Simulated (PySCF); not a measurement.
C3H6O2Si, SMILES C[C@H]1O[SiH2]C1=O.

Geometry: B3LYP-D3(BJ)/def2-SVP. The structure was generated by enumeration; whether it is a known compound was not checked.

Two levels are set side by side: TDDFT-PBE/def2-SVPD (PySCF) and TDDFT-CAM-B3LYP/def2-SVPD (PySCF). Vertical, same geometry. The lowest singlet is HOMO→LUMO 100 % with PBE and HOMO→LUMO 97 % with the other functional; states are paired by order. Differences are taken from unrounded values.

```
quantity                               TDDFT-CAM-B3LYP
-------------------------------------  ---------------
lowest singlet excitation (eV)                    3.30
lowest triplet excitation (TDA) (eV)              2.67
first bright state (f over 0.05) (eV)             5.50
its oscillator strength                           0.06
```

Task: What does TDDFT-PBE give, and how far is it from TDDFT-CAM-B3LYP? (Estimate from the structure and the level; the computed values follow.)

Result: 
```
quantity                               TDDFT-PBE  TDDFT-PBE minus TDDFT-CAM-B3LYP
-------------------------------------  ---------  -------------------------------
lowest singlet excitation (eV)              3.14                            -0.16
lowest triplet excitation (TDA) (eV)        2.51                            -0.16
first bright state (f over 0.05) (eV)       6.45                             0.95
its oscillator strength                     0.11                             0.05
```

Functionals without exact exchange tend to place singlet excitations lower, as here. Differences between two approximate levels are no errors against the true value.

Rough cost on one machine, each run with all the roots and properties that it gave: TDDFT-CAM-B3LYP against TDDFT-PBE about 7 times.
